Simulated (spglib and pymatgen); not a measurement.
**K$_{2}$Na$_{3}$TlO$_{4}$ in Pnnm**

Space group Pnnm (No. 58); a = 9.2210 Å, b = 9.5324 Å, c = 7.6709 Å, α = β = γ = 90.00°

| atom | site | symmetry | x | y | z |
|---|---|---|---|---|---|
| K | 4f | ..2 | 0.5000 | 0.0000 | 0.2464 |
| K | 4g | ..m | 0.2364 | 0.2498 | 0.0000 |
| Na | 8h | 1 | 0.4832 | 0.3491 | 0.2494 |
| Na | 4g | ..m | 0.7601 | 0.0844 | 0.0000 |
| Tl | 4g | ..m | 0.2274 | 0.1206 | 0.5000 |
| O | 4g | ..m | 0.5474 | 0.2219 | 0.0000 |
| O | 8h | 1 | 0.1980 | 0.0155 | 0.2541 |
| O | 4g | ..m | 0.0604 | 0.7239 | 0.0000 |

Problem. Decompose the zone-centre vibrations into irreducible representations and say which are IR or Raman active.

Solution. Point group mmm, 40 atoms in the primitive cell, 120 modes. Γ = 17Ag + 17B1g + 13B2g + 13B3g + 12Au + 12B1u + 18B2u + 18B3u. Acoustic: B1u + B2u + B3u. IR active: 11B1u + 17B2u + 17B3u. Raman active: 17Ag + 17B1g + 13B2g + 13B3g. Silent: 12Au. (Labels as in phonopy's character tables, standard setting.)

Structure: Materials Project mp-17375, relaxed with DFT. By spglib and pymatgen, symprec 0.01 Å.
